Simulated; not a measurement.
Input:

Input for the program:
```yaml
crystal:
  periodic: [false, false, false]
  atoms:
    - {symbol: O, position_ang: [0.14981328, -1.12569147, -0.02308307]}
    - {symbol: Sn, position_ang: [-1.78840013, -1.12223720, -0.03500697]}
    - {symbol: H, position_ang: [-2.39128387, -0.34917643, -1.40166214]}
    - {symbol: H, position_ang: [-2.42598799, -0.33822797, 1.37666599]}
    - {symbol: Sn, position_ang: [1.33838957, 0.36857770, 0.00177185]}
    - {symbol: H, position_ang: [0.41551059, 1.88767842, -0.01246629]}
    - {symbol: H, position_ang: [2.31536616, 0.39155048, -1.36592025]}
    - {symbol: H, position_ang: [2.36051822, 0.39147276, 1.39361644]}
basis:
  gaussian:
    orbitals: def2-TZVP
hamiltonian:
  xc: b3lyp
  dispersion: d3bj
magnetization: {spin_polarized: true, initial_magnetization: 1}
relax: {f_tol: 0.002, max_steps: 150}
```

Q: Predict the final energy.

A: -506.98597 Eh (B3LYP-D3(BJ)/def2-TZVP). The basis has 161 functions.

It need not be the lowest isomer of its formula.
